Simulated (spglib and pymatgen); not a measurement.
## CeSb2Au: one structure

```cif
data_Au2Ce2Sb4
_chemical_formula_sum 'Ce2 Sb4 Au2'
_space_group_name_H-M_alt 'P4/nmm :1'
_space_group_IT_number 129
_space_group_name_Hall 'P 4ab 2ab -1ab'
_cell_length_a 4.44389
_cell_length_b 4.44389
_cell_length_c 10.25481
_cell_angle_alpha 90.000
_cell_angle_beta 90.000
_cell_angle_gamma 90.000
loop_
_space_group_symop_operation_xyz
  'x, y, z'
  '-y+1/2, x+1/2, z'
  '-x, -y, z'
  'y+1/2, -x+1/2, z'
  'x+1/2, -y+1/2, -z'
  '-y, -x, -z'
  '-x+1/2, y+1/2, -z'
  'y, x, -z'
  '-x+1/2, -y+1/2, -z'
  'y, -x, -z'
  'x+1/2, y+1/2, -z'
  '-y, x, -z'
  '-x, y, z'
  'y+1/2, x+1/2, z'
  'x, -y, z'
  '-y+1/2, -x+1/2, z'
loop_
_atom_site_label
_atom_site_type_symbol
_atom_site_symmetry_multiplicity
_atom_site_Wyckoff_symbol
_atom_site_fract_x
_atom_site_fract_y
_atom_site_fract_z
_atom_site_occupancy
Ce1 Ce 2 c 0.50000 0.00000 0.24635 1
Sb1 Sb 2 a 0.00000 0.00000 0.00000 1
Sb2 Sb 2 c 0.00000 0.50000 0.32298 1
Au1 Au 2 b 0.50000 0.50000 0.50000 1
```

### Question
Which lines does a powder of this crystal give with neutron radiation (λ = 1.5401 Å)?

### Answer
Simulated powder pattern, neutron, λ = 1.5401 Å (kinematic, ideal powder, no thermal factors, coherent scattering alone; the 30 strongest lines at most, above 1 %, up to 2θ = 90°):

```
2θ (°)  I/Imax (%)    hkl
------  ----------  -----
8.61            15  (001)
17.28          4.8  (002)
26.51          7.3  (102)
33.41          100  (112)
34.96           14  (004)
38.89          8.5  (113)
40.55           43  (200)
40.58          5.2  (104)
45.62           12  (114)
48.85          8.0  (105)
49.11          4.7  (212)
53.56          4.4  (006)
54.60           25  (204)
58.70           23  (220)
58.72          5.6  (214)
61.71           13  (116)
65.30           10  (215)
67.21          7.2  (107)
69.25           60  (312)
69.28           12  (206)
70.18           18  (224)
72.66          6.3  (313)
77.35           11  (314)
79.77          3.9  (305)
80.90          9.5  (118)
81.54           11  (217)
83.48          9.6  (226)
87.76           14  (400)
87.77          3.4  (324)
87.82          8.6  (208)
```

Coordinates from mp-1079698 of the Materials Project (computed, not measured). Analysis: spglib and pymatgen, 0.01 Å.
